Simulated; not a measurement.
Input:

Input for the program:
```yaml
crystal:
  periodic: [false, false, false]
  atoms:
    - {symbol: C, position_ang: [-0.00000000, -0.00000000, -0.69355328]}
    - {symbol: F, position_ang: [0.00000000, 0.00000000, 0.46236885]}
basis:
  gaussian:
    orbitals: def2-TZVPD
hamiltonian:
  xc: {name: BHLYP}
total_charge: 2
magnetization: {spin_polarized: true, initial_magnetization: 1}
```

Q: Which total energy does the run end on?

A: -136.48745 Eh (BHLYP/def2-TZVPD). The basis has 77 functions.

This state (charge 2, doublet) is run at the relaxed geometry of the species with charge 1 and multiplicity 1.
